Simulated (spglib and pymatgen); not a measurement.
Space group Pmc2₁ (No. 26); a = 3.9651 Å, b = 5.7789 Å, c = 7.9296 Å, α = β = γ = 90.00°

```
atom  site  symmetry       x       y       z
----  ----  --------  ------  ------  ------
Er      2a       m..  0.0000  0.1298  0.6791
Er      2b       m..  0.5000  0.3584  0.3223
Al      2a       m..  0.0000  0.3774  0.0367
Si      2b       m..  0.5000  0.1233  0.9619
```

Problem. List the spots of the zero-order Laue zone for the beam along [111].

Solution. one of each Friedel pair, out to 0.83 1/Å (kinematic intensities, thin crystal, no double diffraction; above 0.5 % of the strongest):

```tsv
hkl	g (1/Å)	d (Å)	I (%)
0 1 -1	0.214	4.670	0.6
1 -1 0	0.306	3.269	37
1 1 -2	0.396	2.522	83
0 2 -2	0.428	2.335	2.1
1 -2 1	0.446	2.240	100
2 -1 -1	0.548	1.825	1.4
2 0 -2	0.564	1.773	13
1 2 -3	0.571	1.750	58
2 -2 0	0.612	1.635	1.6
1 -3 2	0.630	1.588	46
0 3 -3	0.642	1.557	45
2 1 -3	0.654	1.529	70
2 -3 1	0.735	1.361	0.6
1 3 -4	0.767	1.305	6.1
3 -1 -2	0.816	1.225	19
1 -4 3	0.828	1.208	4.0
```

Structure: Materials Project mp-1225062, relaxed with DFT. By spglib and pymatgen, symprec 0.01 Å.
